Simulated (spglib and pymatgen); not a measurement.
The cell below is in an arbitrary setting: basis, origin, orientation and order of atoms are not standard.

```yaml
crystal:
  lattice:
    - [3.46401, -5.48596, -0.59278]
    - [-9.76914, 5.89256, -4.21230]
    - [3.04021, 5.69011, 0.90902]
  atoms:
    - { symbol: Ga, position: [0.22418, 0.28836, 0.15769] }
    - { symbol: Ga, position: [0.80697, 0.28836, 0.74048] }
    - { symbol: Ga, position: [0.80697, 0.28836, 0.15769] }
    - { symbol: Ga, position: [0.66790, 0.78836, 0.37955] }
    - { symbol: Ga, position: [0.08511, 0.78836, 0.37955] }
    - { symbol: Ga, position: [0.08511, 0.78836, 0.79675] }
    - { symbol: Pr, position: [0.27937, 0.28836, 0.68528] }
    - { symbol: Pr, position: [0.61271, 0.78836, 0.85195] }
```

**Question.** Find the space group, the conventional cell and the occupied Wyckoff positions.

**Answer.** Hexagonal, point group 6/mmm, Pearson symbol hP8; the primitive cell holds 8 atoms. Sites, in one of the equivalent choices of origin:

Space group P6₃/mmc (No. 194); a = 6.515 Å, b = 6.515 Å, c = 4.535 Å, α = 90.00°, β = 90.00°, γ = 120.00°

| atom | site | symmetry | x | y | z |
|---|---|---|---|---|---|
| Pr | 2d | -6m2 | 0.6667 | 0.3333 | 0.2500 |
| Ga | 6h | mm2 | 0.1391 | 0.2781 | 0.2500 |

Coordinates from mp-862756 of the Materials Project (computed, not measured). (spglib and pymatgen; tolerance 0.01 Å.)
